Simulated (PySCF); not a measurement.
Gas-phase reaction: 4 BCl2 + CCl4 → 4 BCl3 + C

Energies from PySCF (xtb for GFN2), thermal terms from the rigid-rotor harmonic-oscillator model, ideal gas at 1 bar. 'Table' is the NASA 1993 thermochemical table (part measured, part estimated). After a fit of one offset per element over all species, the range-separated, M06-2X, PBE0/def2-QZVP and CCSD(T)/def2-TZVPP enthalpies, where run, lie to one side of the table for BCl2 (+48 kJ/mol): a fault of the table's entry, another state or a shared error of the levels is possible; this was not checked at source. † marks an energy on the PBE0/def2-TZVP geometry and frequencies; other levels use their own. CCSD(T) freezes the core. 6-31G* has spherical d functions here. Open shells (unrestricted): BCl2 (multiplicity 2), C (multiplicity 3); the rest are closed-shell singlets. GFN2 has no spin-polarisation term. Spin-orbit splitting is ignored; it lowers the true energy and changes the entropy of C. For this reaction the table lies outside the span of B3LYP, CCSD(T), M06-2X, MP2, PBE0, r2SCAN, ωB97M-V, ωB97X-V in their largest bases here; which side is off was not settled. CCSD(T) isn't extrapolated to the basis-set limit. The table's entry may be an old estimate for BCl2 (not checked at source).

| level | ΔH°(298 K), kJ |
|---|---|
| table | -481.3 |
| CCSD(T)/def2-SVP† | … |
| GFN2-xTB | -283.4 |
| HF/6-31G* | -747.4 |
| HF/def2-TZVP† | -721.2 |
| PBE0/def2-SVP† | … |
| PBE0/def2-TZVP | … |
| LDA/def2-TZVP† | … |
| ωB97M-V/def2-TZVP† | -716.2 |

Complete the blanks.


- CCSD(T)/def2-SVP†, ΔH°(298 K), kJ: -757.6
- PBE0/def2-SVP†, ΔH°(298 K), kJ: -686.2
- PBE0/def2-TZVP, ΔH°(298 K), kJ: -631.2
- LDA/def2-TZVP†, ΔH°(298 K), kJ: -592.5
